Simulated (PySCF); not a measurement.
Gas-phase reaction: GeCl₄ + 2 GeH₃ = 3 GeH₂ + 4 Cl

Energies from PySCF, thermal terms from the rigid-rotor harmonic-oscillator model, ideal gas at 1 bar. † marks an energy on the PBE0/def2-TZVP geometry and frequencies. CCSD(T) freezes the core. Open shells (unrestricted): GeH₃ (multiplicity 2), Cl (multiplicity 2, electronic degeneracy 6); the rest are closed-shell singlets. Spin-orbit splitting is ignored; it lowers the true energy and changes the entropy of Cl. B3LYP is the form with VWN-RPA correlation. Ge: all electrons, no relativistic terms. GeH₃, GeH₂: computed as isolated molecules; such fragments, hydroxides, amides, oligomers or adducts are transient or little studied in the gas. CCSD(T) isn't extrapolated to the basis-set limit; its ΔH°(298 K) is 1207.9 kJ in def2-SVP and 1295.0 kJ in def2-TZVPP. The harmonic model lacks anharmonicity and excited electronic states, which grow with temperature; levels with a mode under 35 cm⁻¹ are left out.

```json
[
 {"level": "B3LYP/def2-TZVP†", "ΔE electronic, kJ": "1238", "ΔH°(298 K), kJ": "1216", "ΔS°(298 K), J/K": "526", "ΔG°(600 K), kJ": "900"},
 {"level": "CCSD(T)/def2-SVP†", "ΔE electronic, kJ": "1230", "ΔH°(298 K), kJ": "1208", "ΔS°(298 K), J/K": "526", "ΔG°(600 K), kJ": "892"},
 {"level": "HF/def2-TZVP†", "ΔE electronic, kJ": "1062", "ΔH°(298 K), kJ": "1040", "ΔS°(298 K), J/K": "526", "ΔG°(600 K), kJ": "725"},
 {"level": "PBE/def2-TZVP†", "ΔE electronic, kJ": "1356", "ΔH°(298 K), kJ": "1334", "ΔS°(298 K), J/K": "526", "ΔG°(600 K), kJ": "1018"},
 {"level": "PBE0/def2-QZVP†", "ΔE electronic, kJ": "1358", "ΔH°(298 K), kJ": "1336", "ΔS°(298 K), J/K": "526", "ΔG°(600 K), kJ": "1020"},
 {"level": "LDA/def2-TZVP†", "ΔE electronic, kJ": "1580", "ΔH°(298 K), kJ": "1558", "ΔS°(298 K), J/K": "526", "ΔG°(600 K), kJ": "1242"}
]
```
ΔH° is lowest at HF/def2-TZVP† and highest at LDA/def2-TZVP†. No reference value is set beside these.
